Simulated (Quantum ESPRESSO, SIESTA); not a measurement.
A Quantum ESPRESSO input for a self-consistent single point of ZrTi (P1, 2 atoms in the cell) (DFT, LDA (PZ), plane waves, GBRV 1.5 ultrasoft (LDA) pseudopotentials):

```fortran
&CONTROL
 calculation = 'scf'
 prefix = 'run'
 outdir = './out'
 pseudo_dir = './'
 verbosity = 'high'
 tprnfor = .true.
 tstress = .true.
/
&SYSTEM
 ibrav = 0
 nat = 2
 ntyp = 2
 ecutwfc = 50
 ecutrho = 400
 occupations = 'smearing'
 smearing = 'gaussian'
 degauss = 0.0073499
/
&ELECTRONS
 conv_thr = 1.0e-11
/
ATOMIC_SPECIES
Zr    91.2240  zr_lda_v1.uspp.F.UPF
Ti    47.8670  ti_lda_v1.4.uspp.F.UPF
CELL_PARAMETERS {angstrom}
   3.111930000     0.000000000     0.000000000
   0.000000000     3.111930000     0.000000000
   0.000000000     0.000000000     4.197770000
ATOMIC_POSITIONS {crystal}
Zr    0.502180000    0.500433000    0.516640000
Ti   -0.002180000   -0.000433000   -0.016640000
K_POINTS {automatic}
8 8 6  0 0 0
```

Question: Write the same calculation as an input for SIESTA.

Answer: This is the input that was run; spellings and numerical settings could be chosen otherwise.

```
# files in the folder: Zr.psml Ti.psml (PseudoDojo LDA standard)
SystemName  ZrTi
SystemLabel ZrTi

NumberOfAtoms                2
NumberOfSpecies              2
%block ChemicalSpeciesLabel
  1 40 Zr
  2 22 Ti
%endblock ChemicalSpeciesLabel
LatticeConstant              3.111930 Ang
%block LatticeVectors
     1.000000000    0.000000000    0.000000000
     0.000000000    1.000000000    0.000000000
     0.000000000    0.000000000    1.348928157
%endblock LatticeVectors
AtomicCoordinatesFormat      ScaledCartesian
%block AtomicCoordinatesAndAtomicSpecies
     0.502180000    0.500433000    0.696910243  1
    -0.002180000   -0.000433000   -0.022446165  2
%endblock AtomicCoordinatesAndAtomicSpecies

XC.functional                LDA
XC.authors                   PW92
PAO.BasisSize                DZP
PAO.EnergyShift              0.01 Ry
MeshCutoff                   350 Ry
%block kgrid.MonkhorstPack
    8   0   0  0.0
    0   8   0  0.0
    0   0   6  0.0
%endblock kgrid.MonkhorstPack
OccupationFunction           MP
OccupationMPOrder            0
ElectronicTemperature        0.1 eV

MaxSCFIterations             150
SCF.Mixer.Method             Pulay
SCF.Mixer.Weight             0.1
SCF.Mixer.History            8
SCF.DM.Tolerance             1.0E-05
Diag.ParallelOverK           true
WriteForces                  true
```

Basis, cutoffs, solver keys and any potentials are the target program's own. This input uses DFT, LDA PW92, numerical atomic orbitals DZP, PseudoDojo LDA standard norm-conserving potentials (rewritten from UPF to PSML). LDA parametrisations can differ slightly between programs.

The starting cell comes from a database of computed structures (which also holds hypothetical and non-ambient phases and stackings), without a prior relaxation at this level. Its atoms were displaced at random from the sites of space group no. 123.
